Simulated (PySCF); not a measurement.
## A small calculation by hand: dipole moment from atomic charges

Ge(H)2(Me)(OH) (CH6GeO), SMILES [CH3][GeH2][OH]. Atoms are numbered in the order given.

```xyz
9

Ge    -0.0984     0.3354     0.0867
C      1.6641    -0.5238     0.1227
O     -1.3389    -0.7879    -0.5667
H     -0.1301     1.5183    -0.8972
H     -0.5059     0.7923     1.5113
H      1.6631    -1.3900     0.8019
H      2.4259     0.1909     0.4720
H      1.9365    -0.8665    -0.8865
H     -1.5140    -1.5327     0.0225
```

Geometry optimised at B3LYP-D3(BJ)/def2-SVP. The values are those of a single conformer.

Charges (e) from PySCF with PBE0/def2-TZVPD:

```csv
atom,IAO,ESP fit
Ge1,0.879,0.689
C2,-0.709,-0.707
O3,-0.782,-0.692
H4,-0.101,-0.088
H5,-0.123,-0.144
H6,0.156,0.181
H7,0.161,0.173
H8,0.162,0.198
H9,0.357,0.391
```

The dipole moment of the full density is 1.91 D.

Problem. What dipole moment does each set of point charges give, and which comes closer to that of the density?

Solution. 
μ = Σ q r, and 1 e Å = 4.8032 D.
IAO: Σ q r = (0.279, 0.158, 0.403) e Å, |μ| = 2.47 D.
ESP fit: Σ q r = (0.279, -0.090, 0.287) e Å, |μ| = 1.97 D.
ESP fit comes closer in size. Point charges leave out the atoms' own dipoles (lone pairs, polarised bonds); fits to the potential absorb them, partitions of the density don't.
